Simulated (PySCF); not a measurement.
Gas-phase reaction: SiH2Cl + 2 H3SiNH2 = 3 SiH4 + 2 N + Cl

Energies from PySCF, thermal terms from the rigid-rotor harmonic-oscillator model, ideal gas at 1 bar. † marks an energy on the PBE0/def2-TZVP geometry and frequencies; other levels use their own. 6-31G* has spherical d functions here. Open shells (unrestricted): SiH2Cl (multiplicity 2), N (multiplicity 4), Cl (multiplicity 2, electronic degeneracy 6); the rest are closed-shell singlets. Spin-orbit splitting is ignored; it lowers the true energy and changes the entropy of Cl. SiH2Cl, H3SiNH2: computed as isolated molecules; such fragments, hydroxides, amides, oligomers or adducts are transient or little studied in the gas. The harmonic model lacks anharmonicity and excited electronic states, which grow with temperature; levels with a mode under 35 cm⁻¹ are left out. Internal rotation in H3SiNH2 is treated as a harmonic vibration of one conformer, which makes the entropy rough.

ΔH° and ΔS° at 298 K: BLYP/def2-TZVP† 1224 kJ, 298 J/K; HF/6-31G* 566 kJ, 300 J/K; HF/def2-TZVP† 647 kJ, 298 J/K.

With the heat capacities included, give log10 K (1 bar) at 500, 800, 1200, 1400, 2000 K from BLYP/def2-TZVP†, HF/6-31G*, HF/def2-TZVP†.


```
T (K)  BLYP/def2-TZVP†  HF/6-31G*  HF/def2-TZVP†
-----  ---------------  ---------  -------------
500             -112.2      -43.5          -52.0
800              -64.2      -21.2          -26.5
1200             -37.5       -8.8          -12.4
1400             -29.9       -5.2           -8.3
2000             -16.1        1.1           -1.1
```
